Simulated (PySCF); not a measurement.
**From computed data to an observable: dipole moment from atomic charges**

W(O)(S)(Cl)(SH) (ClHOS2W), SMILES [S]=[W](=[O])([Cl])[SH], multiplicity 1. Atoms are numbered in the order given.

```xyz
6

W      0.1422     0.0626    -0.0823
O      1.4075     0.4701    -1.1456
S      0.9637    -0.5238     1.8076
Cl    -1.2830     1.8319     0.1920
S     -0.8725    -1.8053    -1.0631
H     -1.4294    -2.2746     0.0816
```

Geometry: B3LYP-D3(BJ)/def2-SVP. The spin state was assumed, not searched. The structure was generated by enumeration; whether it is a known compound was not checked. The def2 effective core potentials stand for the cores of W; spin–orbit coupling is left out. Other conformers were not sampled.

Charges (e) from PBE/def2-TZVP (PySCF):

```
atom  ESP fit  Mulliken
----  -------  --------
W1      0.384     0.961
O2     -0.193    -0.354
S3     -0.161    -0.246
Cl4    -0.074    -0.251
S5     -0.116    -0.304
H6      0.161     0.194
```

The dipole moment of the full density is 2.28 D.

Problem. What dipole moment does each set of point charges give, and which comes closer to that of the density?

Solution. 
μ = Σ q r, and 1 e Å = 4.8032 D.
ESP fit: Σ q r = (-0.406, -0.275, 0.021) e Å, |μ| = 2.36 D.
Mulliken: Σ q r = (-0.289, -0.330, 0.173) e Å, |μ| = 2.26 D.
Mulliken comes closer in size. Point charges leave out the atoms' own dipoles (lone pairs, polarised bonds); fits to the potential absorb them, partitions of the density don't.
